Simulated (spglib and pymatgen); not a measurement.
LaIn in Pm-3m

```cif
data_InLa
_chemical_formula_sum 'La1 In1'
_space_group_name_H-M_alt 'Pm-3m'
_space_group_IT_number 221
_space_group_name_Hall '-P 4 2 3'
_cell_length_a 3.95408
_cell_length_b 3.95408
_cell_length_c 3.95408
_cell_angle_alpha 90.000
_cell_angle_beta 90.000
_cell_angle_gamma 90.000
loop_
_atom_site_label
_atom_site_type_symbol
_atom_site_symmetry_multiplicity
_atom_site_Wyckoff_symbol
_atom_site_fract_x
_atom_site_fract_y
_atom_site_fract_z
_atom_site_occupancy
La1 La 1 b 0.50000 0.50000 0.50000 1
In1 In 1 a 0.00000 0.00000 0.00000 1
```

Problem. What layers does a cut along (110) meet, and what is the surface unit cell?

Solution. Surface mesh 3.954 Å × 5.592 Å, angle 90.0°, area 22.11 Å². The stacking repeats (up to a lateral shift) every 2.796 Å. Layers (atoms within 0.1 Å grouped), per mesh:

```
layer  height (Å)  atoms  gap to next (Å)
-----  ----------  -----  ---------------
1            0.00  In La             2.80
```

Coordinates from mp-20582 of the Materials Project (computed, not measured). Analysis: spglib and pymatgen, 0.01 Å.
